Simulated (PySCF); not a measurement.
Gas-phase reaction: Ge3H8 + HF + SiHF3 = H3SiGeH3 + 2 GeH2F2

Method: PySCF energies plus ideal-gas RRHO corrections (1 bar). † marks an energy on the PBE0/def2-TZVP geometry and frequencies; other levels use their own. 6-31G* has spherical d functions here. All species are closed-shell singlets. B3LYP is the form with VWN-RPA correlation. Ge: all electrons, no relativistic terms. GeH2F2: computed as isolated molecules; such fragments, hydroxides, amides, oligomers or adducts are transient or little studied in the gas.

BLYP/def2-TZVP† gives ΔH°(298 K) = 197 kJ.

Task: What do HF/6-31G*, PBE0/def2-SVP†, B3LYP/def2-TZVP† give?

Result: HF/6-31G*: 189 kJ; PBE0/def2-SVP†: 171 kJ; B3LYP/def2-TZVP†: 212 kJ. For scale, ΔH°(298 K) is 197 kJ at this level, 225 kJ at ωB97M-V/def2-TZVP†, and runs from 154 to 246 kJ over the 18 levels computed.
